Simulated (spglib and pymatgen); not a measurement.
Space group P6₃/mmc (No. 194); a = b = 4.510 Å, c = 9.011 Å, α = β = 90.00°, γ = 120.00°

| atom | site | symmetry | x | y | z |
|---|---|---|---|---|---|
| Er | 2c | -6m2 | 0.3333 | 0.6667 | 0.2500 |
| Sn | 2a | -3m. | 0.0000 | 0.0000 | 0.0000 |
| Pt | 4f | 3m. | 0.6667 | 0.3333 | 0.0893 |

Task: Generate every atomic position in the conventional cell.

Result: 8 atoms, in fractional coordinates:

```json
[
 {"atom": "Er", "x": "0.3333", "y": "0.6667", "z": "0.2500"},
 {"atom": "Er", "x": "0.6667", "y": "0.3333", "z": "0.7500"},
 {"atom": "Sn", "x": "0.0000", "y": "0.0000", "z": "0.0000"},
 {"atom": "Sn", "x": "0.0000", "y": "0.0000", "z": "0.5000"},
 {"atom": "Pt", "x": "0.3333", "y": "0.6667", "z": "0.5893"},
 {"atom": "Pt", "x": "0.3333", "y": "0.6667", "z": "0.9107"},
 {"atom": "Pt", "x": "0.6667", "y": "0.3333", "z": "0.0893"},
 {"atom": "Pt", "x": "0.6667", "y": "0.3333", "z": "0.4107"}
]
```

The structure is the DFT-relaxed one (GGA, GGA+U or r2SCAN) of Materials Project entry mp-30611. Worked out with spglib and pymatgen to 0.01 Å.
